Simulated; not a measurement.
Input and output of a self-consistent single point for Re (P-1, 2 atoms in the cell) (unnamed code).

Level of theory: PBEsol, default PAW files made with PBE (plane waves; the unnamed code).

```
CELL_PARAMETERS angstrom
      2.76534     0.00000     0.00000
     -1.38267     2.39486     0.00000
      0.00000     0.00000     4.47358
ATOMIC_POSITIONS crystal
  Re 0.33570 0.68092 0.25982
  Re 0.66430 0.31908 0.74018
```

Reference input (self-consistent single point, DFT, PBEsol, plane waves, default PAW files made with PBE): kpoints.mp_grid.grid = 11 11 6; kpoints.mp_grid.shift = 0.5 0.5 0.5; hamiltonian.xc = pbesol; hamiltonian.pseudopotentials = {kind: paw} (the program's default PAW files); scf.occupations.method = methfessel_paxton; scf.occupations.width = 0.02 Ry. This run's input differs from it in these lines:

Input for the unnamed code:
```diff
@@ -14,3 +14,3 @@
 scf:
-  occupations: { method: methfessel_paxton, width: 0.02 Ry }
+  occupations: { method: cold, width: 0.0037 Ry }
 output:
```

Output (repeated stretches shortened):

```
SCF iter   1: F=—  HF=-21474.469648 eV  |F-HF|=—  |Δ(HF+E_count)|=         —  Δρ=9.41e-3  dr2=1.28e-2  ethr=1.77e-3  ⟨swp⟩=5.8  Hψ=31155  notcnv=0
all-band conjugate gradients solve this SCF's bands
preconditioner: auto → none
SCF iter   2: F=—  HF=-21474.469875 eV  |F-HF|=—  |Δ(HF+E_count)|=   2.27e-4  S|Δr|=    0.00e0  Δρ=5.51e-3  dr2=4.87e-3  ethr=4.28e-5  ⟨swp⟩=1.2  Hψ=10133  notcnv=0
   [... lines left out ...]
SCF iter   5: F=—  HF=-21474.469660 eV  |F-HF|=—  |Δ(HF+E_count)|=   6.67e-6  S|Δr|=    0.00e0  Δρ=6.88e-5  dr2=2.66e-6  ethr=9.96e-8  ⟨swp⟩=2.0  Hψ=9352  notcnv=0
SCF iter   6: F=—  HF=-21474.469659 eV  |F-HF|=—  |Δ(HF+E_count)|=   6.71e-7  S|Δr|=    0.00e0  Δρ=2.05e-5  dr2=2.20e-7  ethr=8.86e-9  ⟨swp⟩=2.0  Hψ=9314  notcnv=0
SCF iter   7: F=-21474.469659 eV  HF=-21474.469659 eV  |F-HF|=3.58e-9  |Δ(HF+E_count)|=   5.53e-8  S|Δr|=    0.00e0  Δρ=3.37e-6  dr2=4.50e-9  ethr=3.33e-10  ⟨swp⟩=4.3  Hψ=22296  notcnv=0
SCF 1 converged in 7 iterations: F = -21474.469659 eV  dr2 = 4.50e-9
Stability not checked (fill_not_monotonic)
Free energy (F): -21474.469659 eV
Internal energy: -21474.469607 eV  (E = F + TS)
E sigma→0 (E₀):  -21474.469642 eV
Entropy (-TS):   -0.000052 eV (-0.026 meV/atom)
Fermi energy:    23.590371 eV
--- Forces (eV/Å), atoms counted from 1 ---
  atom   1  Re     0.13052462    -0.35352056    -0.39714904
  atom   2  Re    -0.13052462     0.35352056     0.39714904
--- Stress (GPa, compression-positive) ---
       -6.244252       0.836096      -0.557573
        0.836096      -4.533624       1.636208
       -0.557573       1.636208      -5.448413
  P = ⅓ Tr σ = -5.4088 GPa (-54.088 kbar)
  The stress holds the Pulay correction. Without it, at fixed plane waves, as pw.x and ABINIT print it: P = -5.5584 GPa
```

The run converged in 7 iterations. Against the reference run the free energy falls by 1.2 meV/atom, the pressure hardly changes (-5.47 to -5.41 GPa) and the largest force hardly changes (0.546 to 0.547 eV/Å).

The starting cell comes from a database of computed structures (which also holds hypothetical and non-ambient phases and stackings), without a prior relaxation at this level. Its atoms were displaced at random from the sites of space group no. 194. Spin polarisation is off. With a pressure of about -5 GPa the cell is away from its equilibrium volume at this level. The unnamed code's pressure includes its estimate of the finite-basis (Pulay) stress.
